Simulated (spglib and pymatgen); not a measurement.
Space group P2₁/c (No. 14); a = 10.444 Å, b = 7.006 Å, c = 10.471 Å, α = γ = 90.00°, β = 101.77°

| atom | site | symmetry | x | y | z |
|---|---|---|---|---|---|
| Ti | 4e | 1 | 0.2494 | 0.4256 | 0.3670 |
| Br | 4e | 1 | 0.0705 | 0.4261 | 0.1935 |
| Br | 4e | 1 | 0.3099 | 0.1123 | 0.4236 |
| Br | 4e | 1 | 0.5784 | 0.0857 | 0.1959 |
| Br | 4e | 1 | 0.1922 | 0.9179 | 0.0429 |

Question: With the formal charges Ti +4, Br -1, give the electrostatic site potentials and the Ewald energy per formula unit.

Answer: Ewald energy -76.97 eV per TiBr4 (-7426 kJ/mol). Potentials: Ti (4e) -27.91 V, Br (4e at 0.070, 0.426, 0.194) 10.56 V, Br (4e at 0.310, 0.112, 0.424) 10.35 V, Br (4e at 0.578, 0.086, 0.196) 10.71 V, Br (4e at 0.192, 0.918, 0.043) 10.66 V (zero of potential: the cell average). This is the point-charge term alone, without repulsion, polarisation or covalency.

Coordinates from mp-27634 of the Materials Project (computed, not measured). By spglib and pymatgen, symprec 0.01 Å.
